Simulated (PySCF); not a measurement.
Gas-phase reaction: 5 ethylsilane → H₂CSiH₂ + 2 Si₂H₆ + 3 C₃H₈

Computed with PySCF and rigid-rotor harmonic-oscillator thermochemistry at 1 bar. † marks an energy on the PBE0/def2-TZVP geometry and frequencies. MP2 and CCSD(T) freeze the core. All species are closed-shell singlets. B3LYP is the form with VWN-RPA correlation. H₂CSiH₂: computed as isolated molecules; such fragments, hydroxides, amides, oligomers or adducts are transient or little studied in the gas. MP2 isn't extrapolated to the basis-set limit; its ΔH°(298 K) is 208.7 kJ in def2-SVP and 223.9 kJ in def2-TZVPP. CCSD(T) isn't extrapolated to the basis-set limit; its ΔH°(298 K) is 183.0 kJ in def2-SVP and 200.0 kJ in def2-TZVPP. The harmonic model lacks anharmonicity and excited electronic states, which grow with temperature; levels with a mode under 35 cm⁻¹ are left out. Internal rotation in ethylsilane, Si₂H₆, C₃H₈ is treated as a harmonic vibration of one conformer, which makes the entropy rough.

ΔH° and ΔS° at 298 K: B3LYP/def2-TZVP† 180 kJ, 108 J/K; BLYP/def2-TZVP† 158 kJ, 108 J/K; CCSD(T)/def2-TZVPP† 200 kJ, 108 J/K; MP2/def2-SVP† 209 kJ, 108 J/K.

**Question.** With the heat capacities included, give log10 K (1 bar) at 800, 1200, 1600, 1800, 2000 K from B3LYP/def2-TZVP†, BLYP/def2-TZVP†, CCSD(T)/def2-TZVPP†, MP2/def2-SVP†.

**Answer.** 
```json
[
 {"T (K)": "800", "B3LYP/def2-TZVP†": "-6.3", "BLYP/def2-TZVP†": "-4.8", "CCSD(T)/def2-TZVPP†": "-7.6", "MP2/def2-SVP†": "-8.1"},
 {"T (K)": "1200", "B3LYP/def2-TZVP†": "-2.5", "BLYP/def2-TZVP†": "-1.5", "CCSD(T)/def2-TZVPP†": "-3.4", "MP2/def2-SVP†": "-3.8"},
 {"T (K)": "1600", "B3LYP/def2-TZVP†": "-0.8", "BLYP/def2-TZVP†": "0.0", "CCSD(T)/def2-TZVPP†": "-1.4", "MP2/def2-SVP†": "-1.7"},
 {"T (K)": "1800", "B3LYP/def2-TZVP†": "-0.2", "BLYP/def2-TZVP†": "0.5", "CCSD(T)/def2-TZVPP†": "-0.8", "MP2/def2-SVP†": "-1.0"},
 {"T (K)": "2000", "B3LYP/def2-TZVP†": "0.3", "BLYP/def2-TZVP†": "0.9", "CCSD(T)/def2-TZVPP†": "-0.3", "MP2/def2-SVP†": "-0.5"}
]
```
